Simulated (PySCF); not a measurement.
Homolysis of single bonds, series Al CH3-NH2. Isolated molecules, 0 K electronic values unless said otherwise. Strings in code marks are SMILES.

The dipole moment from two functionals at the same geometries (B3LYP-D3(BJ)/def2-TZVP), both in PySCF: PBE-D3(BJ)/def2-TZVP and TPSSh-D3(BJ)/def2-TZVP. 

```tsv
species	PBE-D3(BJ)/def2-TZVP (D)	TPSSh-D3(BJ)/def2-TZVP (D)
whole molecule (`[CH3][Al]([CH3])[CH3]`)	0.01	0.00
radical fragment (`[CH3][Al][CH3]`)	0.46	0.38
radical fragment (`[NH2]`)	1.90	1.92
whole molecule (`[CH3][Al]([NH2])[NH2]`)	0.64	0.66
radical fragment (`[NH2][Al][NH2]`)	0.90	0.87
whole molecule (`[NH2][Al]([NH2])[NH2]`)	0.00	0.00
```

Over these rows, drawn at random from the members with no instability flagged (it was tested for open shells, ions and some series alone), PBE minus TPSSh-D3(BJ): mean +0.01 D, from -0.02 D to +0.08 D.
